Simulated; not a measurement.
# Quick settings and what they miss: TiCd (P1, 4 atoms in the cell)

Self-consistent single point.

```yaml
crystal:
  lattice:
    - [2.88810, 0.00000, 0.00000]
    - [0.00000, 2.88810, 0.00000]
    - [0.00000, 0.00000, 9.01418]
  atoms:
    - { symbol: Ti, position: [0.99839, 0.49941, 0.39218] }
    - { symbol: Ti, position: [0.50182, 0.99587, 0.60949] }
    - { symbol: Cd, position: [0.00112, 0.50841, 0.86378] }
    - { symbol: Cd, position: [0.49867, 0.99631, 0.13454] }
```

Computed with PBEsol, default PAW files made with PBE (plane waves).

Base settings: basis.ecutwfc = 420 eV; kpoints.mp_grid.grid = 8 8 3; kpoints.mp_grid.shift = 0.5 0.5 0.5; hamiltonian.xc = pbesol; hamiltonian.pseudopotentials = {kind: paw} (the program's default PAW files); scf.occupations.method = cold; scf.occupations.width = 0.05 eV.

Tight run (finer mesh or higher cutoff; not a proven limit): basis.ecutwfc: 420 eV → 590 eV; kpoints.mp_grid.grid: 8 8 3 → 11 11 5; scf.convergence.dr2_threshold: default (1e-07 eV) → 1e-09 eV. It gave Fermi level (on the code's own zero) 14.48 eV; pressure -2.92 GPa; largest force (vector length) 0.115 eV/Å.

Quick runs, as changes from the base:
- A: the base itself
- B: basis.ecutwfc: 420 eV → 250 eV; kpoints.mp_grid.grid: 8 8 3 → 1 1 1; scf.occupations.method: cold → gaussian; scf.occupations.width: 0.05 eV → 0.2 eV
- C: kpoints.mp_grid.grid: 8 8 3 → 4 4 4; scf.occupations.method: cold → gaussian; scf.occupations.width: 0.05 eV → 0.5 eV
- D: basis.ecutwfc: 420 eV → 295 eV; kpoints.mp_grid.grid: 8 8 3 → 8 8 8; hamiltonian.xc: pbesol → lda; scf.occupations.method: cold → fermi_dirac; scf.occupations.width: 0.05 eV → 0.272 eV [LDA (PW92)]
- E: basis.ecutwfc: 420 eV → 210 eV; kpoints.mp_grid.grid: 8 8 3 → 8 8 8; scf.occupations.method: cold → gaussian; scf.occupations.width: 0.05 eV → 0.272 eV; scf.convergence.dr2_threshold: default (1e-07 eV) → 0.0001 eV
- F: basis.ecutwfc: 420 eV → 335 eV; kpoints.mp_grid.grid: 8 8 3 → 2 2 2

Energies are extrapolated to zero smearing width, which holds to low order in the width alone.

Dashes: energy of D, another energy zero.

† marks runs with another functional, U, potentials or spin treatment: their distance from the tight run is not a convergence error alone.

The count of work is k-points × plane waves × bands × iterations; it is no time. 

Pressures in the table are the program's without its Pulay estimate, at a fixed set of plane waves; the tight run's value above holds the estimate.

The starting cell comes from a database of computed structures (which also holds hypothetical and non-ambient phases and stackings), without a prior relaxation at this level. Its atoms were displaced at random from the sites of space group no. 129. Spin polarisation is off.

```tsv
run	energy less tight (meV/atom)	pressure less tight (GPa)	largest miss in a force vector (eV/Å)	count of work / tight
A	-1.4	-0.04	0.103	0.15
B	5256.7	-89.31	1.455	0.00092
C	41.0	0.98	0.200	0.051
D†	–	-17.59	0.201	0.24
E	6304.9	-279.58	0.531	0.13
F	79.9	1.01	1.724	0.0051
```

Among the runs at the tight run's level, the energy misses run from 1.4 to 6304.9 meV/atom.

Keys are those of the program.
